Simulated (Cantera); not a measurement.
## Equilibrium for silicon etching in halogen gases: Si + HBr

Charge: 1 mol Si, 1 mol HBr, at 2.90 Pa.

Method: chemical equilibrium by Gibbs-energy minimisation in Cantera with the NASA 1993 tables (ideal gas, pure condensed phases). Candidate condensed phases: Br₂, Si; 19 gas species. The tables' values for SiBr, SiBr₃ are old estimates; treat these amounts as uncertain. Equilibrium is a limit: real reactors are often held back by kinetics, nucleation or transport.

From 1323 K to 1673 K the condensed part is Si(s). At 1723 K the condensed part is Si(l). The main Si-bearing gas is SiBr₂ throughout. The share of Si in condensed phases is highest at 1723 K (75.7 %) and lowest at 1323 K (64.3 %).

```csv
T (K),x H₂,x Br,x SiBr₂,x HBr,x Si,x SiBr,x H,n Si(s),n Si(l)
1323,0.366,0.0266,0.351,0.254,3.06e-6,0.000138,0.000178,0.643,0
1373,0.367,0.0423,0.345,0.244,1.34e-5,0.000323,0.000375,0.647,0
1423,0.367,0.0649,0.333,0.233,5.27e-5,0.000704,0.000747,0.654,0
1473,0.365,0.0956,0.316,0.220,0.000189,0.00144,0.00142,0.665,0
1523,0.361,0.135,0.292,0.205,0.000622,0.00276,0.00258,0.681,0
1573,0.354,0.184,0.262,0.188,0.00190,0.00499,0.00449,0.702,0
1623,0.345,0.241,0.224,0.169,0.00539,0.00848,0.00754,0.725,0
1673,0.332,0.299,0.182,0.146,0.0144,0.0135,0.0122,0.745,0
1723,0.313,0.359,0.133,0.123,0.0339,0.0191,0.0189,0,0.757
```
x: gas mole fraction; n: condensed amount in mol.
